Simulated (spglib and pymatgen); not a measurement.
Space group Ibam (No. 72); a = 10.322 Å, b = 11.998 Å, c = 6.106 Å, α = β = γ = 90.00°

```
atom  site  symmetry       x       y       z
----  ----  --------  ------  ------  ------
Nd      8j       ..m  0.2270  0.3660  0.0000
Ge      4b       222  0.0000  0.5000  0.2500
Ge      8g       .2.  0.0000  0.2238  0.2500
Ge      8j       ..m  0.1609  0.0990  0.0000
Ir      4a       222  0.0000  0.0000  0.2500
Ir      8j       ..m  0.3903  0.1417  0.0000
```

Problem. Expand the sites to the full conventional cell.

Solution. 40 atoms, in fractional coordinates:

```json
[
 {"atom": "Nd", "x": "0.2270", "y": "0.3660", "z": "0.0000"},
 {"atom": "Nd", "x": "0.2270", "y": "0.6340", "z": "0.5000"},
 {"atom": "Nd", "x": "0.2730", "y": "0.1340", "z": "0.5000"},
 {"atom": "Nd", "x": "0.2730", "y": "0.8660", "z": "0.0000"},
 {"atom": "Nd", "x": "0.7270", "y": "0.1340", "z": "0.0000"},
 {"atom": "Nd", "x": "0.7270", "y": "0.8660", "z": "0.5000"},
 {"atom": "Nd", "x": "0.7730", "y": "0.3660", "z": "0.5000"},
 {"atom": "Nd", "x": "0.7730", "y": "0.6340", "z": "0.0000"},
 {"atom": "Ge", "x": "0.0000", "y": "0.5000", "z": "0.2500"},
 {"atom": "Ge", "x": "0.0000", "y": "0.5000", "z": "0.7500"},
 {"atom": "Ge", "x": "0.5000", "y": "0.0000", "z": "0.2500"},
 {"atom": "Ge", "x": "0.5000", "y": "0.0000", "z": "0.7500"},
 {"atom": "Ge", "x": "0.0000", "y": "0.2238", "z": "0.2500"},
 {"atom": "Ge", "x": "0.0000", "y": "0.2238", "z": "0.7500"},
 {"atom": "Ge", "x": "0.0000", "y": "0.7762", "z": "0.2500"},
 {"atom": "Ge", "x": "0.0000", "y": "0.7762", "z": "0.7500"},
 {"atom": "Ge", "x": "0.5000", "y": "0.2762", "z": "0.2500"},
 {"atom": "Ge", "x": "0.5000", "y": "0.2762", "z": "0.7500"},
 {"atom": "Ge", "x": "0.5000", "y": "0.7238", "z": "0.2500"},
 {"atom": "Ge", "x": "0.5000", "y": "0.7238", "z": "0.7500"},
 {"atom": "Ge", "x": "0.1609", "y": "0.0990", "z": "0.0000"},
 {"atom": "Ge", "x": "0.1609", "y": "0.9010", "z": "0.5000"},
 {"atom": "Ge", "x": "0.3391", "y": "0.4010", "z": "0.5000"},
 {"atom": "Ge", "x": "0.3391", "y": "0.5990", "z": "0.0000"},
 {"atom": "Ge", "x": "0.6609", "y": "0.4010", "z": "0.0000"},
 {"atom": "Ge", "x": "0.6609", "y": "0.5990", "z": "0.5000"},
 {"atom": "Ge", "x": "0.8391", "y": "0.0990", "z": "0.5000"},
 {"atom": "Ge", "x": "0.8391", "y": "0.9010", "z": "0.0000"},
 {"atom": "Ir", "x": "0.0000", "y": "0.0000", "z": "0.2500"},
 {"atom": "Ir", "x": "0.0000", "y": "0.0000", "z": "0.7500"},
 {"atom": "Ir", "x": "0.5000", "y": "0.5000", "z": "0.2500"},
 {"atom": "Ir", "x": "0.5000", "y": "0.5000", "z": "0.7500"},
 {"atom": "Ir", "x": "0.1097", "y": "0.3583", "z": "0.5000"},
 {"atom": "Ir", "x": "0.1097", "y": "0.6417", "z": "0.0000"},
 {"atom": "Ir", "x": "0.3903", "y": "0.1417", "z": "0.0000"},
 {"atom": "Ir", "x": "0.3903", "y": "0.8583", "z": "0.5000"},
 {"atom": "Ir", "x": "0.6097", "y": "0.1417", "z": "0.5000"},
 {"atom": "Ir", "x": "0.6097", "y": "0.8583", "z": "0.0000"},
 {"atom": "Ir", "x": "0.8903", "y": "0.3583", "z": "0.0000"},
 {"atom": "Ir", "x": "0.8903", "y": "0.6417", "z": "0.5000"}
]
```

Coordinates from mp-1106400 of the Materials Project (computed, not measured). By spglib and pymatgen, symprec 0.01 Å.
